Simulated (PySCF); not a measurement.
Gas-phase reaction: 5 SiH2Br2 = HBr + Si2H6 + 3 SiHBr3

Computed with PySCF and rigid-rotor harmonic-oscillator thermochemistry at 1 bar. † marks an energy on the PBE0/def2-TZVP geometry and frequencies; other levels use their own. CCSD(T) freezes the core. 6-31G* has spherical d functions here. All species are closed-shell singlets. Br: all electrons, no relativistic terms. CCSD(T) isn't extrapolated to the basis-set limit.

BLYP/def2-TZVP† gives ΔH°(298 K) = 91 kJ.

### Question
What do ωB97X-V/def2-TZVP†, HF/6-31G*, CCSD(T)/def2-TZVPP† give?

### Answer
ωB97X-V/def2-TZVP†: 89 kJ; HF/6-31G*: 135 kJ; CCSD(T)/def2-TZVPP†: 84 kJ. For scale, ΔH°(298 K) is 91 kJ at this level, 91 kJ at ωB97M-V/def2-TZVP†, and runs from 61 to 135 kJ over the 19 levels computed.
